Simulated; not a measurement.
Calculation: r2SCAN-D4/def2-TZVP. No frequencies were computed at this level; a stability line speaks of the orbitals, not of the geometry.

Input for the program:
```yaml
crystal:
  periodic: [false, false, false]
  atoms:
    - { symbol: N, position_ang: [-0.947374, 0.804295, 0.229428] }
    - { symbol: C, position_ang: [-0.795668, -0.588629, -0.219621] }
    - { symbol: N, position_ang: [0.537399, -0.966341, -0.585439] }
    - { symbol: C, position_ang: [1.561388, -0.390593, -0.140639] }
    - { symbol: O, position_ang: [1.659766, 0.651253, 0.682226] }
    - { symbol: H, position_ang: [-0.893936, 1.42888, -0.570228] }
    - { symbol: H, position_ang: [-1.853071, 0.935947, 0.664955] }
    - { symbol: H, position_ang: [-1.428952, -0.821423, -1.089961] }
    - { symbol: H, position_ang: [-1.111114, -1.242422, 0.60375] }
    - { symbol: H, position_ang: [2.527904, -0.770013, -0.455098] }
    - { symbol: H, position_ang: [0.743658, 0.959047, 0.880629] }
basis:
  gaussian: { orbitals: def2-tzvp }
hamiltonian:
  xc: r2scan
  dispersion: d4
relax:
  max_steps: 150
```

Output:

```
WARN dft: RAYON_NUM_THREADS=2 ignored (pool sized by the plan → 2); use --threads N
Functional definition: r2SCAN
1085 factors; their error is unknown
mean field evaluation 1: about -7186.1714 eV, gradient 7.6e1 eV
mean field evaluation 2: about -7171.3518 eV, gradient 1.1e2 eV
mean field evaluation 4: about -7197.1180 eV, gradient 1.2e1 eV
mean field evaluation 8: about -7197.3753 eV, gradient 2.5e-1 eV
mean field evaluation 16: about -7197.3402 eV, gradient 9.8e-3 eV
mean field -7197.34023920 eV, -264.4973752583 hartree, gradient 2.1e-5 eV, S^2 0.000000; 0 other end points of the search recorded, 0 dependent functions left out
reference -7197.34024955 eV, -264.4973756385 hartree; 20, 20 occupied and 171, 171 virtual orbitals, 1085 factors
relax step   1: F+E_penalty+E_count = -7197.38816169 eV  Δ(F+E_penalty+E_count) = +0.000e0 eV  max|allowed force component| = 5.877e-1 eV/Å  Δτ_max = 0.0000 Å  (33 SCF iters, accepted)
these checks for a lower state are left out or cut short: starts, cluster_reference, orbital_swaps, neighbouring_geometries, increment
1085 factors; their error is unknown
mean field -7197.36576708 eV, -264.4983133905 hartree, gradient 2.2e-5 eV, S^2 0.000000; 0 other end points of the search recorded, 0 dependent functions left out
reference -7197.36577743 eV, -264.4983137708 hartree; 20, 20 occupied and 171, 171 virtual orbitals, 1085 factors
relax step   2: F+E_penalty+E_count = -7197.41364436 eV  Δ(F+E_penalty+E_count) = -2.548e-2 eV  max|allowed force component| = 2.342e-1 eV/Å  Δτ_max = 0.0308 Å  (34 SCF iters, accepted)
these checks for a lower state are left out or cut short: starts, cluster_reference, orbital_swaps, neighbouring_geometries, increment
1085 factors; their error is unknown
mean field evaluation 32: about -7197.3769 eV, gradient 3.4e-4 eV
mean field -7197.37694406 eV, -264.4987241369 hartree, gradient 2.3e-5 eV, S^2 0.000000; 0 other end points of the search recorded, 0 dependent functions left out
reference -7197.37695440 eV, -264.4987245168 hartree; 20, 20 occupied and 171, 171 virtual orbitals, 1085 factors
relax step   3: F+E_penalty+E_count = -7197.42485647 eV  Δ(F+E_penalty+E_count) = -1.121e-2 eV  max|allowed force component| = 1.344e-1 eV/Å  Δτ_max = 0.0429 Å  (34 SCF iters, accepted)
these checks for a lower state are left out or cut short: starts, cluster_reference, orbital_swaps, neighbouring_geometries, increment
1085 factors; their error is unknown
mean field -7197.37706726 eV, -264.4987286646 hartree, gradient 2.1e-5 eV, S^2 0.000000; 0 other end points of the search recorded, 0 dependent functions left out
reference -7197.37707758 eV, -264.4987290438 hartree; 20, 20 occupied and 171, 171 virtual orbitals, 1085 factors
relax step   4: F+E_penalty+E_count = -7197.42502110 eV  Δ(F+E_penalty+E_count) = -1.646e-4 eV  max|allowed force component| = 2.619e-1 eV/Å  Δτ_max = 0.0278 Å  (34 SCF iters, accepted)
these checks for a lower state are left out or cut short: starts, cluster_reference, orbital_swaps, neighbouring_geometries, increment
1085 factors; their error is unknown
mean field -7197.37850475 eV, -264.4987814913 hartree, gradient 2.1e-5 eV, S^2 0.000000; 0 other end points of the search recorded, 0 dependent functions left out
reference -7197.37851508 eV, -264.4987818709 hartree; 20, 20 occupied and 171, 171 virtual orbitals, 1085 factors
relax step   5: F+E_penalty+E_count = -7197.42648890 eV  Δ(F+E_penalty+E_count) = -1.468e-3 eV  max|allowed force component| = 1.407e-1 eV/Å  Δτ_max = 0.0414 Å  (34 SCF iters, accepted)
these checks for a lower state are left out or cut short: starts, cluster_reference, orbital_swaps, neighbouring_geometries, increment
1085 factors; their error is unknown
mean field -7197.38103895 eV, -264.4988746215 hartree, gradient 1.8e-5 eV, S^2 0.000000; 0 other end points of the search recorded, 0 dependent functions left out
reference -7197.38104927 eV, -264.4988750007 hartree; 20, 20 occupied and 171, 171 virtual orbitals, 1085 factors
relax step   6: F+E_penalty+E_count = -7197.42903644 eV  Δ(F+E_penalty+E_count) = -2.548e-3 eV  max|allowed force component| = 1.115e-1 eV/Å  Δτ_max = 0.0214 Å  (35 SCF iters, accepted)
these checks for a lower state are left out or cut short: starts, cluster_reference, orbital_swaps, neighbouring_geometries, increment
1085 factors; their error is unknown
mean field -7197.38140314 eV, -264.4988880051 hartree, gradient 1.9e-5 eV, S^2 0.000000; 0 other end points of the search recorded, 0 dependent functions left out
reference -7197.38141346 eV, -264.4988883845 hartree; 20, 20 occupied and 171, 171 virtual orbitals, 1085 factors
relax step   7: F+E_penalty+E_count = -7197.42939842 eV  Δ(F+E_penalty+E_count) = -3.620e-4 eV  max|allowed force component| = 8.373e-2 eV/Å  Δτ_max = 0.0164 Å  (34 SCF iters, accepted)
these checks for a lower state are left out or cut short: starts, cluster_reference, orbital_swaps, neighbouring_geometries, increment
1085 factors; their error is unknown
mean field evaluation 64: about -7197.4178 eV, gradient 6.6e-1 eV
mean field -7197.38160497 eV, -264.4988954223 hartree, gradient 1.8e-5 eV, S^2 0.000000; 0 other end points of the search recorded, 0 dependent functions left out
reference -7197.38161530 eV, -264.4988958017 hartree; 20, 20 occupied and 171, 171 virtual orbitals, 1085 factors
relax step   8: F+E_penalty+E_count = -7197.42960646 eV  Δ(F+E_penalty+E_count) = -2.080e-4 eV  max|allowed force component| = 1.596e-2 eV/Å  Δτ_max = 0.0039 Å  (35 SCF iters, accepted)
these checks for a lower state are left out or cut short: starts, cluster_reference, orbital_swaps, neighbouring_geometries, increment
1085 factors; their error is unknown
mean field -7197.38162968 eV, -264.4988963301 hartree, gradient 1.8e-5 eV, S^2 0.000000; 0 other end points of the search recorded, 0 dependent functions left out
reference -7197.38164000 eV, -264.4988967095 hartree; 20, 20 occupied and 171, 171 virtual orbitals, 1085 factors
relax step   9: F+E_penalty+E_count = -7197.42963373 eV  Δ(F+E_penalty+E_count) = -2.727e-5 eV  max|allowed force component| = 7.261e-3 eV/Å  Δτ_max = 0.0025 Å  (35 SCF iters, accepted)
1085 factors; their error is unknown
mean field evaluation 96: about -7197.3816 eV, gradient 5.8e-2 eV
mean field -7197.38162968 eV, -264.4988963301 hartree, gradient 1.8e-5 eV, S^2 0.000000; 1 other end points of the search recorded, 0 dependent functions left out
reference -7197.38164000 eV, -264.4988967095 hartree; 20, 20 occupied and 171, 171 virtual orbitals, 1085 factors
Total energy: -7197.42964405 eV, -264.5006608258 hartree
Atom 0 at    -0.920482     0.835310     0.184937 Å, force    -0.000519     0.005836     0.006720 eV/Å
Atom 1 at    -0.775766    -0.585283    -0.225714 Å, force     0.004458    -0.007261    -0.004884 eV/Å
Atom 2 at     0.544715    -0.942624    -0.679977 Å, force    -0.003216     0.003594     0.002865 eV/Å
Atom 3 at     1.563889    -0.397879    -0.147841 Å, force    -0.000978    -0.002445    -0.005110 eV/Å
Atom 4 at     1.609850     0.557883     0.790993 Å, force     0.002660     0.000620     0.001086 eV/Å
Atom 5 at    -0.929144     1.431968    -0.637262 Å, force     0.000023    -0.002420     0.001325 eV/Å
Atom 6 at    -1.802108     0.975615     0.667369 Å, force     0.001107     0.000866    -0.005372 eV/Å
Atom 7 at    -1.485681    -0.847433    -1.018250 Å, force    -0.001961     0.000208     0.001520 eV/Å
Atom 8 at    -1.028116    -1.194660     0.652138 Å, force    -0.000638     0.000128     0.000234 eV/Å
Atom 9 at     2.558883    -0.713817    -0.459991 Å, force     0.001312     0.001194     0.001650 eV/Å
Atom 10 at     0.663962     0.880919     0.873598 Å, force    -0.002249    -0.000319    -0.000034 eV/Å
Dipole moment:    -0.586231     0.274558     0.047734 e Å
```

Cost: about 90 core-seconds (a rough figure).
